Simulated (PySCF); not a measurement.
Gas-phase reaction: HgF2 ⇌ Hg + 2 F

Energies from PySCF, thermal terms from the rigid-rotor harmonic-oscillator model, ideal gas at 1 bar. † marks an energy on the PBE0/def2-TZVP geometry and frequencies. Open shells (unrestricted): F (multiplicity 2); the rest are closed-shell singlets. Spin-orbit splitting is ignored; it lowers the true energy and changes the entropy of F. B3LYP is the form with VWN-RPA correlation. Hg: scalar-relativistic def2 core potential, no spin-orbit coupling.

HF/def2-TZVP† gives ΔH°(298 K) = 230 kJ.

What do B3LYP/def2-TZVP†, r2SCAN/def2-TZVP†, BLYP/def2-TZVP† give?

B3LYP/def2-TZVP†: 496 kJ; r2SCAN/def2-TZVP†: 535 kJ; BLYP/def2-TZVP†: 526 kJ. For scale, ΔH°(298 K) is 230 kJ at this level, 532 kJ at ωB97M-V/def2-TZVP†, and runs from 230 to 710 kJ over the 17 levels computed.
